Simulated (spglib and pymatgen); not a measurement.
```cif
data_H14Mg6Re2
_chemical_formula_sum 'Mg6 Re2 H14'
_space_group_name_H-M_alt 'P63/mmc'
_space_group_IT_number 194
_space_group_name_Hall '-P 6c 2c'
_cell_length_a 4.82436
_cell_length_b 4.82436
_cell_length_c 10.54654
_cell_angle_alpha 90.000
_cell_angle_beta 90.000
_cell_angle_gamma 120.000
loop_
_atom_site_label
_atom_site_type_symbol
_atom_site_symmetry_multiplicity
_atom_site_Wyckoff_symbol
_atom_site_fract_x
_atom_site_fract_y
_atom_site_fract_z
_atom_site_occupancy
Mg1 Mg 4 f 0.33333 0.66667 0.06798 1
Mg2 Mg 2 b 0.00000 0.00000 0.25000 1
Re1 Re 2 a 0.00000 0.00000 0.00000 1
H1 H 12 k 0.33760 0.16880 0.09785 1
H2 H 2 c 0.33333 0.66667 0.25000 1
```

Do the factor-group analysis of the Γ-point phonons.

Point group 6/mmm, 22 atoms in the primitive cell, 66 modes. Γ = 3A1g + A2g + 5B1g + B2g + 4E1g + 6E2g + A1u + 6A2u + B1u + 4B2u + 7E1u + 5E2u. Acoustic: A2u + E1u. IR active: 5A2u + 6E1u. Raman active: 3A1g + 4E1g + 6E2g. Silent: A2g + 5B1g + B2g + A1u + B1u + 4B2u + 5E2u. (Labels as in phonopy's character tables, standard setting.)

Which tensor components does the point group allow?


```
Property                                                                               Result
------------------------  -------------------------------------------------------------------
Point group                                                                             6/mmm
Centre of inversion                                                                       yes
Chiral (Sohncke) group                                                                     no
Spontaneous polarisation                                                            forbidden
Dielectric tensor                                       2 independent; non-zero ε11, ε22, ε33
Piezoelectric tensor                                                                 all zero
Elastic tensor            5 independent; non-zero C11, C12, C13, C22, C23, C33, C44, C55, C66
```

(Cartesian frame: a along x, b in the xy plane; Voigt indices.)

Structure: Materials Project mp-643061, relaxed with DFT. By spglib and pymatgen, symprec 0.01 Å.
